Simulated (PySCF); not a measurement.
C₅H₅FS, SMILES c1(C)ccc(s1)F (GFN2-xTB optimised geometry):

```
12

C     -1.630    -1.904    -0.002
C     -0.702    -0.743     0.000
C      0.655    -0.743     0.000
C      1.230     0.552     0.000
C      0.276     1.510     0.000
F      0.469     2.831    -0.001
S     -1.336     0.880     0.000
H     -2.259    -1.894    -0.891
H     -1.061    -2.831     0.015
H     -2.284    -1.876     0.869
H      1.242    -1.643     0.000
H      2.284     0.756     0.000
```

Computed with B3LYP/def2-TZVP (PySCF).

Task: What are the frontier orbital energies and the dipole moment?

Result: HOMO-2 -9.66 eV, HOMO-1 -7.22 eV, HOMO -6.25 eV, LUMO -0.54 eV, LUMO+1 0.09 eV; dipole moment 2.00 D.

Meta-Löwdin charges at B3LYP/def2-TZVP: C1 -0.33, C2 -0.11, C3 -0.15, C4 -0.19, C5 0.15, F6 -0.25, S7 0.25, H8 0.12, H9 0.13, H10 0.12, H11 0.12, H12 0.14.
